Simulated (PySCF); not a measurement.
disilene (H4Si2), SMILES [SiH2]=[SiH2]. Atoms are numbered in the order given.

```xyz
6

Si    -1.0746    -0.0597     0.0000
Si     1.0746     0.0597     0.0000
H     -1.8298     0.2454    -1.2330
H     -1.8298     0.2454     1.2330
H      1.8298    -0.2454     1.2330
H      1.8298    -0.2454    -1.2330
```
Charge 0, spin multiplicity 1.

Geometry: TPSSh-D3(BJ)/def2-TZVP.

Level of theory: B3LYP/def2-TZVPD (PySCF).

Mulliken values depend strongly on the basis, most of all with diffuse functions as here. ESP charges are fitted to the potential on shells at 1.4 to 2.0 van der Waals radii. Atomic charges (e):

```json
[
 {"atom": "Si1", "meta-Löwdin": "…", "IAO": "0.17", "Mulliken": "0.09", "ESP fit": "-0.11"},
 {"atom": "Si2", "meta-Löwdin": "…", "IAO": "0.17", "Mulliken": "0.09", "ESP fit": "-0.11"},
 {"atom": "H3", "meta-Löwdin": "…", "IAO": "-0.08", "Mulliken": "-0.04", "ESP fit": "0.05"},
 {"atom": "H4", "meta-Löwdin": "…", "IAO": "-0.08", "Mulliken": "-0.04", "ESP fit": "0.05"},
 {"atom": "H5", "meta-Löwdin": "…", "IAO": "-0.08", "Mulliken": "-0.04", "ESP fit": "0.05"},
 {"atom": "H6", "meta-Löwdin": "…", "IAO": "-0.08", "Mulliken": "-0.04", "ESP fit": "0.05"}
]
```

Task: Complete the blanks. (Estimate from the structure and the level; the computed values follow.)

Result: 
- Si1, meta-Löwdin: 0.11
- Si2, meta-Löwdin: 0.11
- H3, meta-Löwdin: -0.06
- H4, meta-Löwdin: -0.06
- H5, meta-Löwdin: -0.06
- H6, meta-Löwdin: -0.06
